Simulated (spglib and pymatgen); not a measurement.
PmH3: cubic, a = 5.3600 Å, b = 5.3600 Å, c = 5.3600 Å, α = 90.00°, β = 90.00°, γ = 90.00°.

### Question
Compute d for (-2 0 3) and (311) and their interplanar angle.

### Answer
d(-2 0 3) = 1.487 Å, d(311) = 1.616 Å, angle between normals 104.5°; both lie in the zone [-3 11 -2].

### Question
Compute d for (-1 2 0) and (1 2 -2) and their interplanar angle.

### Answer
d(-1 2 0) = 2.397 Å, d(1 2 -2) = 1.787 Å, angle between normals 63.4°; both lie in the zone [-2 -1 -2].

### Question
Compute d for (332) and (-2 1 1) and their interplanar angle.

### Answer
d(332) = 1.143 Å, d(-2 1 1) = 2.188 Å, angle between normals 95.0°; both lie in the zone [1 -7 9].

Structure: Materials Project mp-862910, relaxed with DFT. Worked out with spglib and pymatgen to 0.01 Å.
